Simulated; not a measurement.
**TiAl₃: a form to analyse**

The cell below is in an arbitrary setting: basis, origin, orientation and order of atoms are not standard.

```
TiAl3
1.0
    3.19786     3.19786     6.39572
   -3.19786    -6.39572    -3.19786
    6.39572     6.39572     6.39572
Al Ti
3 1
Cartesian
  5.13052   3.38123   5.95672
  1.93266   0.18337   2.75886
  0.33373  -1.41556   1.15993
  3.53159   1.78230   4.35779
```

**Question.** What is the symmetry of this crystal? Give space group, standard cell and sites.

**Answer.** Cubic, point group m-3m, Pearson symbol cF16; the primitive cell holds 4 atoms. Sites, in one of the equivalent choices of origin:

Space group Fm-3m (No. 225); a = b = c = 6.396 Å, α = β = γ = 90.00°

```tsv
atom	site	symmetry	x	y	z
Ti	4a	m-3m	0.0000	0.0000	0.0000
Al	4b	m-3m	0.5000	0.5000	0.5000
Al	8c	-43m	0.2500	0.2500	0.2500
```

Cell and atoms are relaxed ones (PBE, not spin-polarised, no dispersion term). This is a model phase: the elements were set into a structure type, and it need not exist. Worked out with spglib and pymatgen to 0.01 Å.
